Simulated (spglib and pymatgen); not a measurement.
Simulated powder pattern, Fe Kα, λ = 1.93735 Å (kinematic, ideal powder, no thermal factors, no anomalous dispersion; the 14 strongest lines at most, above 1 %, up to 2θ = 90°):

| 2θ (°) | I/Imax (%) |
|---|---|
| 17.82 | 17 |
| 27.30 | 77 |
| 29.95 | 39 |
| 35.06 | 22 |
| 36.44 | 72 |
| 39.22 | 100 |
| 40.97 | 63 |
| 47.33 | 16 |
| 49.65 | 18 |
| 52.35 | 19 |
| 57.49 | 16 |
| 58.52 | 16 |
| 59.49 | 23 |
| 60.02 | 19 |

**Question.** Pick the candidate that matches the pattern.
A) SbPH4(O2F3)2, C2/c (No. 15), a = 6.7791 Å, b = 7.8107 Å, c = 14.3161 Å, α = γ = 90.00°, β = 95.70°
B) KPH3O3F, P2₁/c (No. 14), a = 6.5370 Å, b = 10.9456 Å, c = 7.9277 Å, α = γ = 90.00°, β = 124.66°
C) KPH3O4F, P2₁/c (No. 14), a = 6.3768 Å, b = 7.4983 Å, c = 9.3719 Å, α = γ = 90.00°, β = 101.21°
D) Fe2PHO3F2, Pnma (No. 62), a = 7.4545 Å, b = 10.1606 Å, c = 5.6149 Å, α = β = γ = 90.00°

**Answer.** C, KPH3O4F, P2₁/c (No. 14), a = 6.3768 Å, b = 7.4983 Å, c = 9.3719 Å, α = γ = 90.00°, β = 101.21°

Other candidates: Fe2PHO3F2, DFT-relaxed, Materials Project mp-1202411; KPH3O3F, DFT-relaxed, Materials Project mp-706608; SbPH4(O2F3)2, DFT-relaxed, Materials Project mp-973330.

The structure is the DFT-relaxed one (GGA, GGA+U or r2SCAN) of Materials Project entry mp-24214. By spglib and pymatgen, symprec 0.01 Å.
